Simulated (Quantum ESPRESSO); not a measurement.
# Convergence study of the k-point mesh for SrO (I4mm, 2 atoms in the cell)

```
CELL_PARAMETERS angstrom
      0.00000     2.56710     2.56710
      2.56710     0.00000     2.56710
      2.56710     2.56710     0.00000
ATOMIC_POSITIONS crystal
  Sr 0.00974 0.00974 0.99026
  O  0.50000 0.50000 0.50000
```

Method of the run: PBEsol, PSlibrary PAW (PBE, semicore) pseudopotentials (plane waves; Quantum ESPRESSO).

Base settings: ecutwfc = 55 Ry; ecutrho = 385 Ry; occupations = smearing; smearing = fd; degauss = 0.0036749 Ry; input_dft = pbesol; potentials = {Sr: Sr.pbe-spn-kjpaw_psl.1.0.0.UPF, O: O.pbe-n-kjpaw_psl.0.1.UPF}; K_POINTS = automatic 7 7 7 0 0 0; conv_thr = 1e-08 Ry; mixing_beta = 0.7.

The second cell is the first with its lattice scaled by 0.98.

Only quantities that move along the ladder and can be compared are tabulated.

The count of work is k-points × plane waves × bands × iterations; it is no time. 

The starting cell has typed, rounded lattice constants, without a prior relaxation at this level. Its lattice was rescaled by up to half a per cent. One atom was moved a little off its site on purpose.

```tsv
K_POINTS	free energy less the last step's (meV/atom)	energy of the compressed cell less the first (meV/atom)	pressure (GPa)	largest difference of a force vector from the last step's (eV/Å)	gap on the mesh (eV)	count of work / last
automatic 2 2 2 0 0 0	100.25	18.60	-0.27	0.206	2.983	0.0038
automatic 3 3 3 0 0 0	12.91	17.34	-0.47	0.023	3.681	0.0056
automatic 4 4 4 0 0 0	1.90	16.33	-0.60	0.005	3.192	0.012
automatic 5 5 5 0 0 0	0.29	16.18	-0.62	0.001	3.385	0.017
automatic 6 6 6 0 0 0	0.06	16.12	-0.63	0.000	3.198	0.028
automatic 7 7 7 0 0 0	0.01	16.12	-0.64	0.000	3.294	0.038
automatic 8 8 8 0 0 0	0.00	16.12	-0.63	0.000	3.198	0.055
automatic 9 9 9 0 0 0	0.00	16.12	-0.62	0.000	3.257	0.071
automatic 10 10 10 0 0 0	0.01	16.12	-0.63	0.000	3.198	0.096
automatic 11 11 11 0 0 0	0.00	16.12	-0.63	0.000	3.237	0.12
automatic 12 12 12 0 0 0	0.00	16.12	-0.63	0.000	3.198	0.15
automatic 13 13 13 0 0 0	0.00	16.12	-0.63	0.000	3.226	0.18
automatic 14 14 14 0 0 0	-0.01	16.13	-0.63	0.000	3.198	0.23
automatic 16 16 16 0 0 0	0.00	16.13	-0.63	0.000	3.198	0.33
automatic 18 18 18 0 0 0	0.00	16.13	-0.63	0.000	3.198	0.45
automatic 19 19 19 0 0 0	0.00	16.12	-0.63	0.000	3.211	0.52
automatic 22 22 22 0 0 0	0.00	16.12	-0.63	0.000	3.198	0.78
automatic 24 24 24 0 0 0	0.00	16.12	-0.63	0.000	3.198	1.0
```

Coarsest K_POINTS that holds the forces within 0.01 eV/Å of the last step, with all finer ones: automatic 4 4 4 0 0 0, at 0.012 of the last step's count of work; the step before is off by 0.023 eV/Å.

Coarsest K_POINTS that holds the energy of the compressed cell less the first within 2 meV/atom of the last step, with all finer ones: automatic 3 3 3 0 0 0, at 0.0056 of the last step's count of work; the step before is off by 2.5 meV/atom.

The energy difference between the two cells stays within 1 meV/atom of the last step's from automatic 4 4 4 0 0 0 on, the total only from automatic 5 5 5 0 0 0 on: much of the error is common to both cells and cancels.

The gap on the mesh jumps up and down from mesh to mesh; it is no smooth measure of convergence.
